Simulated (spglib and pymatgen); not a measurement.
# Nb$_{6}$Zn$_{7}$ structure problem

```cif
data_Nb18Zn21
_chemical_formula_sum 'Nb18 Zn21'
_space_group_name_H-M_alt 'R-3m :H'
_space_group_IT_number 166
_space_group_name_Hall '-R 3 2"'
_cell_length_a 5.09842
_cell_length_b 5.09842
_cell_length_c 27.51531
_cell_angle_alpha 90.000
_cell_angle_beta 90.000
_cell_angle_gamma 120.000
loop_
_atom_site_label
_atom_site_type_symbol
_atom_site_symmetry_multiplicity
_atom_site_Wyckoff_symbol
_atom_site_fract_x
_atom_site_fract_y
_atom_site_fract_z
_atom_site_occupancy
Nb1 Nb 6 c 0.00000 0.00000 0.16449 1
Nb2 Nb 6 c 0.00000 0.00000 0.35000 1
Nb3 Nb 6 c 0.00000 0.00000 0.45513 1
Zn1 Zn 3 a 0.00000 0.00000 0.00000 1
Zn2 Zn 18 h 0.33840 0.16920 0.07578 1
```

Question: Which lines does a powder of this crystal give with Fe Kα radiation (λ = 1.93735 Å)?

Answer: Simulated powder pattern, Fe Kα, λ = 1.93735 Å (kinematic, ideal powder, no thermal factors, no anomalous dispersion; the 30 strongest lines at most, above 1 %, up to 2θ = 90°):

| 2θ (°) | d (Å) | I/Imax (%) | hkl |
|---|---|---|---|
| 44.67 | 2.549 | 67 | (1 1 -2 0) |
| 46.46 | 2.456 | 3.4 | (1 1 -2 3) |
| 49.02 | 2.335 | 60 | (1 0 -1 10) |
| 49.98 | 2.293 | 16 | (0 0 0 12) |
| 51.54 | 2.228 | 100 | (1 1 -2 6) |
| 52.23 | 2.201 | 41 | (0 2 -2 1) |
| 52.77 | 2.180 | 11 | (2 0 -2 2) |
| 52.86 | 2.176 | 57 | (0 1 -1 11) |
| 54.88 | 2.102 | 22 | (0 2 -2 4) |
| 56.43 | 2.049 | 39 | (2 0 -2 5) |
| 59.31 | 1.958 | 10 | (1 1 -2 9) |
| 60.43 | 1.925 | 14 | (0 2 -2 7) |
| 61.00 | 1.909 | 5.7 | (1 0 -1 13) |
| 62.85 | 1.858 | 1.6 | (2 0 -2 8) |
| 63.75 | 1.834 | 2.0 | (0 0 0 15) |
| 79.20 | 1.520 | 1.2 | (0 1 -1 17) |
| 81.17 | 1.489 | 1.4 | (1 1 -2 15) |
| 82.32 | 1.472 | 12 | (3 0 -3 0) |
| 85.51 | 1.427 | 25 | (2 1 -3 10) |
| 87.45 | 1.401 | 24 | (0 3 -3 6)+(3 0 -3 6) |
| 88.50 | 1.388 | 28 | (1 2 -3 11) |

Coordinates from mp-1104372 of the Materials Project (computed, not measured). Worked out with spglib and pymatgen to 0.01 Å.
